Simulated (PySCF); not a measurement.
CH6O2Si (SMILES CO[SiH2]O), singlet, at a GFN2-xTB geometry. Base run: PBE0/6-31G run with PySCF.

Here is a job for PySCF.
```python
from pyscf import gto, scf, dft, solvent

mol = gto.M(
    atom='''
Si    0.415233   -0.502975   -0.403777
O     1.869958   -0.217209    0.242710
O    -0.576063    0.521906    0.383651
C    -1.947484    0.677236    0.204622
H     0.051116   -1.895028   -0.148793
H     0.454579   -0.199994   -1.833410
H     1.960916    0.460693    0.907947
H    -2.177493    0.964345   -0.824351
H    -2.477989   -0.250733    0.431917
H    -2.290646    1.461370    0.880952
''',
    basis='6-31g',
    charge=0,
    spin=0,
    verbose=4,
)

mf = dft.RKS(mol)
mf.xc = 'pbe0'
mf.kernel()
```

Variants of this job, named by their change:

```tsv
change	ΔE vs base (kcal/mol)	dipole (D)	HOMO-LUMO gap (eV)
base	0.000	2.43	8.82
model = IEF-PCM; solvent = dimethylsulfoxide	-6.64	2.83	8.82
model = IEF-PCM; solvent = dimethylsulfoxide; vdw_scale = 1.4	-3.51	2.71	8.79
model = IEF-PCM; solvent = dimethylsulfoxide; vdw_scale = 1.0	-13.59	3.00	8.92
model = COSMO; solvent = dimethylsulfoxide	-6.65	2.83	8.82
model = IEF-PCM; solvent = 2-propanol	-6.31	2.81	8.82
model = IEF-PCM; solvent = water	-6.74	2.83	8.82
model = IEF-PCM; solvent = dimethylsulfoxide; r_probe = 0.5	-2.38	2.67	8.78
model = IEF-PCM; solvent = dichloromethane	-5.70	2.77	8.82
model = IEF-PCM; solvent = dimethylsulfoxide; lebedev_order = 11	-6.30	2.82	8.81
model = IEF-PCM; solvent = dimethylsulfoxide; vdw_scale = 1.1	-9.42	2.91	8.86
model = IEF-PCM; solvent = tetrahydrofuran	-5.48	2.76	8.82
```

The base is the gas phase, so ΔE is the electrostatic part of solvation at a fixed geometry, without cavity and dispersion terms.
